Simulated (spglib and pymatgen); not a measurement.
Data:

```cif
data_Ga4Gd4O12
_chemical_formula_sum 'Gd4 Ga4 O12'
_space_group_name_H-M_alt 'P 1'
_space_group_IT_number 1
_cell_length_a 5.61965
_cell_length_b 7.70335
_cell_length_c 5.37317
_cell_angle_alpha 90.000
_cell_angle_beta 90.000
_cell_angle_gamma 90.000
loop_
_space_group_symop_operation_xyz
  'x, y, z'
loop_
_atom_site_label
_atom_site_type_symbol
_atom_site_fract_x
_atom_site_fract_y
_atom_site_fract_z
_atom_site_occupancy
Gd1 Gd 0.93692 0.75000 0.01692 1
Gd2 Gd 0.06308 0.25000 0.98308 1
Gd3 Gd 0.56308 0.25000 0.51692 1
Gd4 Gd 0.43692 0.75000 0.48308 1
Ga1 Ga 0.50000 0.50000 0.00000 1
Ga2 Ga 0.00000 0.50000 0.50000 1
Ga3 Ga 0.00000 0.00000 0.50000 1
Ga4 Ga 0.50000 0.00000 0.00000 1
O1 O 0.30102 0.44709 0.69872 1
O2 O 0.69898 0.55291 0.30128 1
O3 O 0.19898 0.55291 0.19872 1
O4 O 0.80102 0.44709 0.80128 1
O5 O 0.80102 0.05291 0.80128 1
O6 O 0.19898 0.94709 0.19872 1
O7 O 0.69898 0.94709 0.30128 1
O8 O 0.30102 0.05291 0.69872 1
O9 O 0.46767 0.25000 0.10197 1
O10 O 0.53233 0.75000 0.89803 1
O11 O 0.03233 0.75000 0.60197 1
O12 O 0.96767 0.25000 0.39803 1
```

Task: What is the symmetry of this crystal? Give space group, standard cell and sites.

Result: Orthorhombic, point group mmm, Pearson symbol oP20; the primitive cell holds 20 atoms. Sites, in one of the equivalent choices of origin:

Space group Pnma (No. 62); a = 5.620 Å, b = 7.703 Å, c = 5.373 Å, α = β = γ = 90.00°

```csv
atom,site,symmetry,x,y,z
Gd,4c,.m.,0.0631,0.2500,0.9831
Ga,4b,-1,0.0000,0.0000,0.5000
O,8d,1,0.1990,0.5529,0.1987
O,4c,.m.,0.4677,0.2500,0.1020
```

Structure: Materials Project mp-18656, relaxed with DFT. By spglib and pymatgen, symprec 0.01 Å.
